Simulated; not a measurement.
# Mg2AsCl: complex band structure

Aim: relax a made-up compound, Mg2AsCl, and see how good a tunnel barrier it would be. It is built by putting As for N, Cl for F in the Mg2NF structure of space group I4_1/amd, with the volume rescaled by atomic radii. The parent structure comes from the Materials Project.

Method: r2SCAN DFT, plane waves, PAW files, in the first sound run; inputs show where later runs differ.

This is a report of a sequence of runs, with most program output left out.

The structure was built from a prototype and need not be the compound's stable phase.

## (1) The structure

The structure is tetragonal, space group I4_1/amd (No. 141). Conventional cell: a = 4.632 Å, b = 4.632 Å, c = 11.163 Å, α = 90.00°, β = 90.00°, γ = 90.00°. Nearest to Mg lie 3 As at 2.35 to 2.37 Å and 2 Cl at 2.35 Å. As has 6 Mg at 2.35 to 2.37 Å nearest. Cl has 4 Mg at 2.35 Å nearest. It derives from Mg2NF. As for N, Cl for F in the Mg2NF structure of space group I4_1/amd. Farther neighbours and most contacts between anions are not listed.

## (2) Relaxing the new crystal

The substituted atoms don't fit the parent's cell, so cell and atoms relax together. A small smearing keeps the run stable in case the gap closes on the way.

Contents of input.yaml:

```yaml
crystal:
  lattice:
    - [-2.3160678337, 2.3160678337, 5.5816845605]
    - [2.3160678337, -2.3160678337, 5.5816845605]
    - [2.3160678337, 2.3160678337, -5.5816845605]
  atoms:
    - { symbol: Mg, position: [0.21236432, 0.21236432, 0.0] }
    - { symbol: Mg, position: [0.96236432, 0.46236432, 0.5] }
    - { symbol: Mg, position: [0.53763568, 0.03763568, 0.5] }
    - { symbol: Mg, position: [0.78763568, 0.78763568, 0.0] }
    - { symbol: As, position: [0.0, 0.0, 0.0] }
    - { symbol: As, position: [0.75, 0.25, 0.5] }
    - { symbol: Cl, position: [0.5, 0.5, 0.0] }
    - { symbol: Cl, position: [0.25, 0.75, 0.5] }
kpoints:
  mp_grid: { grid: [6, 6, 6] }
scf:
  occupations: { method: gaussian, width: 0.03 }
hamiltonian:
  xc: r2scan
output:
  forces: true
  stress: true
relax:
  f_tol: 0.02
  max_steps: 60
  cell: {}
```

Launch:

```sh
> dft run input.yaml --threads 2 --pin off --max-ram 4096MiB --backend cpu --events-out ev --progress --plain --runs-dir out
```

The job ended after 2 min (2 threads of Arm Neoverse V2, shared host; peak memory 1.6 GiB; 3.9 min of CPU time).

Relaxation path:

```csv
step,energy less that of the first step (eV),largest force component (eV/Å),pressure (GPa),volume (Å³)
1,0.0000,0.5533,41.50,119.76
2,-3.2792,0.1420,19.09,137.56
3,-4.6826,0.0508,6.34,156.38
4,-4.9806,0.0259,1.44,169.47
5,-5.0020,0.0165,0.17,174.12
6,-5.0020,0.0124,-0.11,174.61
7,-5.0024,0.0023,0.00,174.49
8*,-5.0119,0.0023,0.03,174.49
9,-5.0120,0.0009,0.00,174.66
10*,-5.0120,0.0009,0.00,174.66
```

Relaxation steps marked * repeat the geometry before them on a plane-wave basis chosen anew for their cell, so energy and pressure can jump there. Relaxation step 6 was tried and not accepted.

The run keeps the 16 symmetry operations that it works with, so distortions that break them were not tested.

```csv
cell as run,before,after,change
a (Å),6.472,7.454,+15.2 %
b (Å),6.472,7.454,+15.2 %
c (Å),6.472,7.454,+15.2 %
α (°),138.06,139.27,+0.9 %
β (°),138.06,139.27,+0.9 %
γ (°),60.81,58.97,-3.0 %
volume (Å³/atom),14.97,21.83,+45.8 %
```

The atoms that moved most (Å, as changes of fractional coordinates times the final cell):

```csv
atom,dx,dy,dz,length
Mg1,0.000,0.000,-0.105,0.105
Mg2,0.000,0.000,-0.105,0.105
Mg3,0.000,0.000,0.105,0.105
Mg4,0.000,0.000,0.105,0.105
```

This step gave:

| Item | Value |
| --- | --- |
| free energy | -19611.7767 eV |
| Fermi energy | 6.887 eV |
| pressure | -0.002279 GPa |

The largest force component on a free atom ends at 9.3e-4 eV/Å.

## (3) Band edges

The energy window and the wavevectors of the next steps follow from the band edges, so these are searched first, off the mesh as well.

Contents of input.yaml:

```yaml
crystal:
  lattice:
    - [-2.5940791293, 2.5940791293, 6.4887308428]
    - [2.5940791293, -2.5940791293, 6.4887308428]
    - [2.5940791293, 2.5940791293, -6.4887308428]
  atoms:
    - { symbol: Mg, position: [0.2042799283, 0.2042799283, 0.0] }
    - { symbol: Mg, position: [0.9542799283, 0.4542799283, 0.5] }
    - { symbol: Mg, position: [0.5457200717, 0.0457200717, 0.5] }
    - { symbol: Mg, position: [0.7957200717, 0.7957200717, 0.0] }
    - { symbol: As, position: [0.0, 0.0, 0.0] }
    - { symbol: As, position: [0.75, 0.25, 0.5] }
    - { symbol: Cl, position: [0.5, 0.5, 0.0] }
    - { symbol: Cl, position: [0.25, 0.75, 0.5] }
kpoints:
  mp_grid: { grid: [8, 8, 8] }
  band_path: { path: [VBM, CBM], npoints: 30 }
scf:
  occupations: { method: fixed }
hamiltonian:
  xc: r2scan
output:
  eigenvalues: true
  write_potential: true
  write_density: true
  volumetric_format: npy
  elf: true
```

Wall time 60 s (2 threads); peak memory 1.4 GiB.

Numbers from this step:

```yaml
free_energy: -19611.7768 eV
fermi_energy: 5.776 eV
gap_on_the_k_mesh: 2.228 eV
gap_on_path: 2.213 eV, by band count; negative where bands overlap
direct_gap_on_path: 2.470 eV
edge_places_on_path: 0, 0.5948 1/A along the path
```

The electronic bands at the labelled points (eV, zero at the Fermi level (highest filled level under fixed occupations); v1 is the highest filled band, c1 the lowest empty one):

```csv
point,v4,v3,v2,v1,c1,c2,c3,c4
VBM,-1.51,-1.41,-0.28,0.01,4.06,4.20,4.22,4.23
halfway,-1.44,-0.72,-0.44,-0.34,2.91,2.95,3.83,3.91
CBM,-1.11,-1.11,-0.24,-0.24,2.23,2.23,4.01,4.03
```

ELF in the ab plane of the cell as run, not the conventional one, at fractional z = 0.000, with atoms of Mg and As and Cl within 0.2 Å of it. It is the smooth field of the valence electrons, not physical close to the nuclei.

Values, 11 rows by 16 columns, each cell a mean:
```
0.30 0.43 0.68 0.69 0.38 0.10 0.08 0.10 0.13 0.14 0.06 0.07 0.16 0.49 0.72 0.53
0.70 0.68 0.71 0.67 0.39 0.10 0.04 0.05 0.09 0.12 0.05 0.31 0.34 0.27 0.31 0.68
0.47 0.57 0.55 0.36 0.14 0.11 0.16 0.12 0.05 0.05 0.04 0.14 0.33 0.35 0.26 0.15
0.10 0.12 0.12 0.08 0.18 0.54 0.73 0.73 0.56 0.26 0.05 0.03 0.06 0.14 0.10 0.05
0.12 0.08 0.04 0.04 0.29 0.76 0.85 0.76 0.81 0.80 0.46 0.07 0.05 0.10 0.12 0.13
0.13 0.12 0.09 0.04 0.11 0.60 0.85 0.66 0.45 0.80 0.81 0.38 0.05 0.05 0.09 0.12
0.12 0.10 0.09 0.07 0.04 0.14 0.55 0.81 0.83 0.84 0.82 0.51 0.10 0.03 0.05 0.09
0.07 0.08 0.25 0.20 0.06 0.03 0.06 0.25 0.50 0.60 0.49 0.22 0.10 0.18 0.23 0.18
0.46 0.15 0.36 0.28 0.33 0.06 0.07 0.05 0.04 0.06 0.07 0.13 0.36 0.61 0.67 0.65
0.70 0.63 0.27 0.27 0.32 0.09 0.09 0.12 0.08 0.05 0.06 0.26 0.62 0.72 0.65 0.60
0.29 0.59 0.72 0.42 0.11 0.05 0.12 0.14 0.12 0.11 0.08 0.18 0.55 0.72 0.57 0.23
```
Columns run along a (7.5 Å), rows up along b (7.5 Å). Atoms in or near the plane, at fractional coordinates: Mg at (0.20, 0.20), Mg at (0.80, 0.80), As at (0.00, 0.00), Cl at (0.50, 0.50).

Electrostatic potential energy in the ab plane of the cell as run, not the conventional one, at fractional z = 0.000, with atoms of Mg and As and Cl within 0.2 Å of it. With pseudopotentials it is smooth inside the atoms' cores, unlike the true potential.

Ten even steps from '_' (-51 eV) to '@' (10 eV), each cell a mean:
```
@@@@##%%@@@@@@@@@@@@@@@@@@@@%%%%@@@@%%##%%
%%%%####@@@@@@@@@@@@@@@@@@%%##**##%%@@%%##
######%%@@@@@@@@@@@@@@@@@@%%**::..==##@@%%
@@@@@@@@@@@@@@@@@@@@@@@@@@%%**..____==%%@@
@@@@@@@@@@@@@@@@@@@@@@@@@@@@%%==____..##@@
@@@@@@@@@@@@@@@@@@@@@@@@@@@@@@##==..::**%%
@@@@@@@@@@@@@@@@@@@@@@@@@@@@@@@@%%****##%%
@@@@@@@@@@@@@@@@##**##@@@@@@@@@@@@%%%%%%@@
@@@@@@@@@@@@@@%%++::--**%%@@@@@@@@@@@@@@@@
@@@@@@@@@@@@@@%%++..__..**@@@@@@@@@@@@@@@@
@@@@@@@@@@@@@@@@##::____--##@@@@@@@@@@@@@@
@@@@@@@@@@@@@@@@@@**::..::**@@@@@@@@@@@@@@
@@@@@@@@@@@@@@@@@@@@##++++##@@@@@@@@@@@@@@
@@%%%%##%%@@@@@@@@@@@@%%%%@@@@@@@@@@@@@@@@
@@%%++==++##%%@@@@@@@@@@@@@@@@@@@@@@@@@@@@
@@%%==____--##@@@@@@@@@@@@@@@@@@@@@@@@@@@@
@@%%**______++%%@@@@@@@@@@@@@@@@@@@@@@@@@@
%%@@%%==____==##@@@@@@@@@@@@@@@@@@@@%%##%%
##%%%%%%**==++%%@@@@@@@@@@@@@@@@@@@@######
%%##%%@@%%%%%%%%@@@@@@@@@@@@@@@@@@@@##%%@@
@@%%##%%@@@@@@@@@@@@@@@@@@@@@@@@@@@@##%%@@
```
Columns run along a (7.5 Å; values clipped at the 3rd and 97th percentile), rows up along b (7.5 Å). Atoms in or near the plane, at fractional coordinates: Mg at (0.20, 0.20), Mg at (0.80, 0.80), As at (0.00, 0.00), Cl at (0.50, 0.50).

Valence density in the ab plane of the cell as run, not the conventional one, at fractional z = 0.000, with atoms of Mg and As and Cl within 0.2 Å of it. It is the smooth field of the valence electrons, not physical close to the nuclei.

Ten steps, logarithmic in the rise over the least value, from '_' (0 e/Å³) to '@' (27 e/Å³), each cell a mean:
```
@@%%==::..________________________....--##
****==::..____________________::......::--
::--::::..__________________::++**==......
..........__________________..**@@%%==....
______________________________==%%@@**..__
________________________________==**++::__
______________........____________..::____
____________..::::--::..__________________
____________..::--====--::________________
______________::--==::==--..______________
______________..--==..::==::..____________
________________..--======--..____________
__________________..------::..____________
____________________..::::::..____________
____::====..____________....______________
____==%%%%++..____________________________
____--##@@%%==____________________........
......==##%%==____________________..::::::
--::....--==::____________________..::====
##==::..__________________________..--**%%
@@##--..__________________________..::**@@
```
Columns run along a (7.5 Å), rows up along b (7.5 Å). Atoms in or near the plane, at fractional coordinates: Mg at (0.20, 0.20), Mg at (0.80, 0.80), As at (0.00, 0.00), Cl at (0.50, 0.50).

The searched edges give 2.21 eV, against 2.23 eV on the mesh.

## (4) Decaying states in the gap, plane (110)

This step: r2SCAN DFT, plane waves, PAW files; complex bands by layer matching along the plane's normal.

The same crystal is laid in a cell whose first two vectors span the (110) plane (indices of the standard conventional cell, whose axes can be ordered otherwise than in the bulk input). At fixed energy and wavevector in the plane the solver finds all kz, real and complex. A few wavevectors are listed, (0, 0) and (0.4844, 0.4844) in units of the plane's reciprocal vectors; the slowest state needn't be among them.

Contents of input.yaml:

```yaml
crystal:
  lattice:
    - [7.454000336, 0.0, 0.0]
    - [3.842921063, 6.387024246, 0.0]
    - [1.805539637, -3.193512123, 3.668581887]
  atoms:
    - { symbol: Mg, position: [0.2042799283, 0.2042799283, 0.0] }
    - { symbol: Mg, position: [0.4542799283, 0.4542799283, 0.5] }
    - { symbol: Mg, position: [0.0457200717, 0.0457200717, 0.5] }
    - { symbol: Mg, position: [0.7957200717, 0.7957200717, 0.0] }
    - { symbol: As, position: [0.0, 0.0, 0.0] }
    - { symbol: As, position: [0.25, 0.25, 0.5] }
    - { symbol: Cl, position: [0.5, 0.5, 0.0] }
    - { symbol: Cl, position: [0.75, 0.75, 0.5] }
kpoints:
  mp_grid: { grid: [6, 6, 6] }
scf:
  occupations: { method: fixed }
hamiltonian:
  xc: r2scan
output:
  eigenvalues: true
  transmission:
    leads: [[0, 0]]
    kpoints: [[0.0, 0.0], [0.4844, 0.4844]]
    e_range: [-1.0, 3.21]
    de: 0.08
```

Elapsed: 4 min, on 2 threads; peak memory 2.5 GiB; 7.9 min of CPU time.

This step gave:

```
free energy                                               : -19611.7767 eV
Fermi energy                                              : 5.770 eV
gap on the k-mesh                                         : 2.234 eV
level to which the leads are filled                       : 1.117 eV from the Fermi level
decay constant at the filling level, zone centre          : 0.1951 Å⁻¹
decay constant at the filling level, slowest listed point : 0.1951 Å⁻¹
```

K parallel (0, 0); values up to 1.5 1/Å, a degenerate pair printed once or twice; energies at which all values exceed this have no row. Im kz of the slowest decaying states against energy, zero at the highest filled level on the SCF mesh:

```csv
energy (eV),decay 1 (Å⁻¹),decay 2 (Å⁻¹),decay 3 (Å⁻¹),decay 4 (Å⁻¹)
-1.0000,0.108,0.183,0.422,0.437
-0.7600,0.0993,0.156,0.218,0.400
-0.5200,0.165,0.186,0.202,0.324
-0.2800,0.0565,0.126,0.204,0.207
-0.0400,0.119,0.221,0.231,0.487
0.2800,0.159,0.234,0.243,0.257
0.5200,0.176,0.239,0.270,0.308
0.7600,0.188,0.242,0.280,0.349
1.0000,0.194,0.242,0.287,0.377
1.2400,0.196,0.240,0.291,0.396
1.4800,0.194,0.235,0.292,0.406
1.7200,0.187,0.227,0.291,0.409
1.9600,0.175,0.216,0.287,0.405
2.2800,0.149,0.195,0.277,0.342
2.5200,0.116,0.173,0.264,0.288
2.7600,0.0499,0.140,0.227,0.247
3.0000,0.0858,0.143,0.221,0.315
```

K parallel (0.4844, 0.4844); values up to 1.5 1/Å, a degenerate pair printed once or twice; energies at which all values exceed this have no row. The Im kz of the slowest decaying states by energy, zero at the highest filled level on the SCF mesh:

```csv
energy (eV),decay 1 (Å⁻¹),decay 2 (Å⁻¹),decay 3 (Å⁻¹),decay 4 (Å⁻¹)
-1.00,0.157,0.212,0.355,0.381
-0.84,0.190,0.216,0.257,0.257
-0.68,0.115,0.149,0.250,0.283
-0.52,0.274,0.301,0.472,0.474
-0.36,0.292,0.314,0.480,0.492
-0.20,0.0634,0.0735,0.0763,0.304
-0.04,0.149,0.153,0.157,0.312
0.20,0.203,0.207,0.207,0.317
0.36,0.223,0.226,0.232,0.316
0.52,0.237,0.240,0.250,0.312
0.68,0.248,0.250,0.265,0.306
0.84,0.256,0.257,0.277,0.297
1.00,0.261,0.262,0.286,0.286
1.16,0.263,0.266,0.275,0.276
1.32,0.253,0.259,0.268,0.272
1.48,0.234,0.239,0.270,0.272
1.64,0.212,0.216,0.271,0.272
1.80,0.183,0.187,0.270,0.271
1.96,0.148,0.151,0.268,0.269
2.20,0.0516,0.0576,0.264,0.265
2.36,0.260,0.260,0.303,0.400
2.52,0.255,0.255,0.297,0.387
2.68,0.249,0.249,0.287,0.374
2.84,0.241,0.242,0.273,0.361
3.00,0.233,0.234,0.252,0.350
3.16,0.223,0.223,0.224,0.340
```

At the listed wavevectors the last open channel is at -0.04 eV and the next at +2.28 eV on the grid. At +1.08 eV, the grid energy nearest the filling level (the middle of the gap on the SCF mesh), the slowest state at the listed wavevectors decays with κ = 0.195 Å⁻¹, its amplitude falling by e over 5.1 Å. Through 1 nm of this crystal that state's transmission falls by exp(−2 × 0.195 Å⁻¹ × 10 Å) = 0.020.

## (5) Decay over the two-dimensional zone

The listed points could miss the slowest state, so one energy near mid-gap is solved on a mesh of 8×8.

Edit input.yaml of step 4 so:

```diff
@@ -22,6 +22,2 @@
   eigenvalues: true
-  transmission:
-    leads: [[0, 0]]
-    kpoints: [[0.0, 0.0], [0.4844, 0.4844]]
-    e_range: [-1.0, 3.21]
-    de: 0.08
+  transmission: { leads: [[0, 0]], kmesh: [8, 8], e_range: [1.11, 1.12], de: 0.05 }
```

Wall time 4.1 min (2 threads); peak memory 2.3 GiB; 8.2 min of CPU time.

This step gave:

```
least decay constant on the mesh : 0.1954 Å⁻¹
```

Slowest decay constant (1/Å; 0 where a channel is open) over k1 and k2. At 1.1100 eV from the Fermi level.

Values, 8 rows by 8 columns:
```
0.272 0.278 0.271 0.267 0.268 0.264 0.255 0.252
0.277 0.271 0.259 0.255 0.250 0.241 0.237 0.255
0.280 0.267 0.255 0.238 0.214 0.211 0.241 0.264
0.282 0.268 0.250 0.214 0.195 0.214 0.250 0.268
0.280 0.264 0.241 0.211 0.214 0.238 0.255 0.267
0.277 0.255 0.237 0.241 0.250 0.255 0.259 0.271
0.272 0.252 0.255 0.264 0.268 0.267 0.271 0.278
0.265 0.272 0.277 0.280 0.282 0.280 0.277 0.272
```
Columns: k1 (b1) from -0.5 to 0.375; rows upwards: k2 (b2) from -0.5 to 0.375.

The least value on the mesh is 0.195 Å⁻¹ at +1.11 eV. At that energy the listed points give about 0.195 Å⁻¹ by interpolation, so the mesh holds no clearly slower state.

(Continued in part 2 of 2.)

[Logs are printed without paths, hosts, clocks, repeated set-up lines and the standing remarks that a program may print on its own settings, such as how far it seeks lower states.]

[Hosts, paths, dates, database ids (printed as entryN), source tags and the programs' standing remarks are cut or masked in the printed files.]
